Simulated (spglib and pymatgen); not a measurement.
Total pair distribution g(r) of the ideal crystal, all pairs weighted alike, broadened by a Gaussian of σ = 0.08 Å:

```json
[
 {"r (Å)": "2.0", "g(r)": "0.00"},
 {"r (Å)": "2.1", "g(r)": "0.15"},
 {"r (Å)": "2.2", "g(r)": "1.31"},
 {"r (Å)": "2.3", "g(r)": "2.46"},
 {"r (Å)": "2.4", "g(r)": "1.29"},
 {"r (Å)": "2.5", "g(r)": "1.48"},
 {"r (Å)": "2.6", "g(r)": "1.23"},
 {"r (Å)": "2.7", "g(r)": "0.26"},
 {"r (Å)": "2.8", "g(r)": "0.45"},
 {"r (Å)": "2.9", "g(r)": "1.48"},
 {"r (Å)": "3.0", "g(r)": "2.11"},
 {"r (Å)": "3.1", "g(r)": "2.61"},
 {"r (Å)": "3.2", "g(r)": "2.64"},
 {"r (Å)": "3.3", "g(r)": "1.53"},
 {"r (Å)": "3.4", "g(r)": "0.40"},
 {"r (Å)": "3.5", "g(r)": "0.04"},
 {"r (Å)": "3.6", "g(r)": "0.01"},
 {"r (Å)": "3.7", "g(r)": "0.21"},
 {"r (Å)": "3.8", "g(r)": "1.05"},
 {"r (Å)": "3.9", "g(r)": "1.38"},
 {"r (Å)": "4.0", "g(r)": "0.90"},
 {"r (Å)": "4.1", "g(r)": "1.50"},
 {"r (Å)": "4.2", "g(r)": "1.23"},
 {"r (Å)": "4.3", "g(r)": "0.70"},
 {"r (Å)": "4.4", "g(r)": "0.29"},
 {"r (Å)": "4.5", "g(r)": "0.06"},
 {"r (Å)": "4.6", "g(r)": "0.46"},
 {"r (Å)": "4.7", "g(r)": "1.63"},
 {"r (Å)": "4.8", "g(r)": "1.82"},
 {"r (Å)": "4.9", "g(r)": "0.92"},
 {"r (Å)": "5.0", "g(r)": "0.24"},
 {"r (Å)": "5.1", "g(r)": "0.76"},
 {"r (Å)": "5.2", "g(r)": "1.60"},
 {"r (Å)": "5.3", "g(r)": "1.06"},
 {"r (Å)": "5.4", "g(r)": "0.35"},
 {"r (Å)": "5.5", "g(r)": "0.81"},
 {"r (Å)": "5.6", "g(r)": "2.30"},
 {"r (Å)": "5.7", "g(r)": "1.98"},
 {"r (Å)": "5.8", "g(r)": "1.17"},
 {"r (Å)": "5.9", "g(r)": "1.00"},
 {"r (Å)": "6.0", "g(r)": "0.68"}
]
```

Question: Pick the candidate that matches the pair distribution.
(A) Eu(SiNi)2, I4/mmm (No. 139), a = b = 4.0115 Å, c = 9.7245 Å, α = β = γ = 90.00°
(B) SrSi3Ni, I4mm (No. 107), a = b = 4.1723 Å, c = 9.7816 Å, α = β = γ = 90.00°
(C) EuSi3Ni, I4mm (No. 107), a = b = 4.1294 Å, c = 9.5754 Å, α = β = γ = 90.00°
(D) EuSi3Rh, I4mm (No. 107), a = b = 4.2108 Å, c = 9.8850 Å, α = β = γ = 90.00°

Answer: C, EuSi3Ni, I4mm (No. 107), a = b = 4.1294 Å, c = 9.5754 Å, α = β = γ = 90.00°

Other candidates: Eu(SiNi)2, DFT-relaxed, Materials Project mp-4768; SrSi3Ni, DFT-relaxed, Materials Project mp-1069139; EuSi3Rh, DFT-relaxed, Materials Project mp-1068807.

Structure: Materials Project mp-1225162, relaxed with DFT. (spglib and pymatgen; tolerance 0.01 Å.)
